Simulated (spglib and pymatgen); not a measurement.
Space group Cmcm (No. 63); a = 4.0173 Å, b = 9.8105 Å, c = 6.8044 Å, α = 90.00°, β = 90.00°, γ = 90.00°

| atom | site | symmetry | x | y | z |
|---|---|---|---|---|---|
| Lu | 4c | m2m | 0.0000 | 0.4371 | 0.2500 |
| Al | 8f | m.. | 0.0000 | 0.1539 | 0.0537 |
| Ni | 4c | m2m | 0.0000 | 0.7139 | 0.2500 |

Question: Do the factor-group analysis of the Γ-point phonons.

Answer: Point group mmm, 8 atoms in the primitive cell, 24 modes. Γ = 4Ag + 3B1g + B2g + 4B3g + Au + 4B1u + 4B2u + 3B3u. Acoustic: B1u + B2u + B3u. IR active: 3B1u + 3B2u + 2B3u. Raman active: 4Ag + 3B1g + B2g + 4B3g. Silent: Au. (Labels as in phonopy's character tables, standard setting.)

Structure: Materials Project mp-1025389, relaxed with DFT. (spglib and pymatgen; tolerance 0.01 Å.)
